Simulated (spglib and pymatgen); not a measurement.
Hf$_{4}$CuP in P4/mcc

Space group P4/mcc (No. 124); a = b = 6.4877 Å, c = 5.2155 Å, α = β = γ = 90.00°

```json
[
 {"atom": "Hf", "site": "8m", "symmetry": "m..", "x": "0.1589", "y": "0.3463", "z": "0.0000"},
 {"atom": "Cu", "site": "2a", "symmetry": "422", "x": "0.0000", "y": "0.0000", "z": "0.2500"},
 {"atom": "P", "site": "2c", "symmetry": "422", "x": "0.5000", "y": "0.5000", "z": "0.2500"}
]
```

Task: What layers does a cut along (110) meet, and what is the surface unit cell?

Result: Surface mesh 5.216 Å × 9.175 Å, angle 90.0°, area 47.85 Å². The stacking repeats (up to a lateral shift) every 4.588 Å. Layers (atoms within 0.1 Å grouped), per mesh:

```json
[
 {"layer": "1", "height (Å)": "0.00", "atoms": "Hf2", "gap to next (Å)": "0.86"},
 {"layer": "2", "height (Å)": "0.86", "atoms": "Cu2 P2", "gap to next (Å)": "0.86"},
 {"layer": "3", "height (Å)": "1.72", "atoms": "Hf2", "gap to next (Å)": "1.43"},
 {"layer": "4", "height (Å)": "3.15", "atoms": "Hf4", "gap to next (Å)": "1.43"}
]
```

Coordinates from mp-1103352 of the Materials Project (computed, not measured). Worked out with spglib and pymatgen to 0.01 Å.
